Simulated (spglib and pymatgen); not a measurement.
# NbPSe in Immm

Space group Immm (No. 71); a = 3.479 Å, b = 4.860 Å, c = 12.601 Å, α = 90.00°, β = 90.00°, γ = 90.00°

```
atom  site  symmetry       x       y       z
----  ----  --------  ------  ------  ------
Nb      4j       mm2  0.0000  0.5000  0.1156
P       4h       m2m  0.5000  0.2339  0.0000
Se      4i       mm2  0.0000  0.0000  0.2132
```

How many optical modes are there at Γ, of which symmetry, and which show in IR and Raman spectra?

Point group mmm, 6 atoms in the primitive cell, 18 modes. Γ = 3Ag + B1g + 2B2g + 3B3g + 3B1u + 3B2u + 3B3u. Acoustic: B1u + B2u + B3u. IR active: 2B1u + 2B2u + 2B3u. Raman active: 3Ag + B1g + 2B2g + 3B3g. Silent: none. (Labels as in phonopy's character tables, standard setting.)

Structure: Materials Project mp-7524, relaxed with DFT. Analysis: spglib and pymatgen, 0.01 Å.
